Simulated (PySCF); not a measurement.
Gas-phase reaction: 2 HOI + Cl2 + 2 O ⇌ 2 ICl + 2 HO2

Computed with PySCF and rigid-rotor harmonic-oscillator thermochemistry at 1 bar. † marks an energy on the PBE0/def2-TZVP geometry and frequencies; other levels use their own. MP2 freezes the core. Open shells (unrestricted): O (multiplicity 3), HO2 (multiplicity 2); the rest are closed-shell singlets. Spin-orbit splitting is ignored; it lowers the true energy and changes the entropy of O. I: scalar-relativistic def2 core potential, no spin-orbit coupling. MP2 isn't extrapolated to the basis-set limit.

```csv
level,"ΔH°(298 K), kJ"
BLYP/def2-TZVP†,[?]
M06-2X/def2-TZVP†,[?]
MP2/def2-SVP†,[?]
PBE/def2-SVP,-478
PBE/def2-TZVP†,-431
PBE0/def2-QZVP†,[?]
PBE0/def2-SVP†,-400
PBE0/def2-TZVP,-357
```

Problem. Fill in the missing entries.

Solution. 
- BLYP/def2-TZVP†, ΔH°(298 K), kJ: -393
- M06-2X/def2-TZVP†, ΔH°(298 K), kJ: -330
- MP2/def2-SVP†, ΔH°(298 K), kJ: -278
- PBE0/def2-QZVP†, ΔH°(298 K), kJ: -353
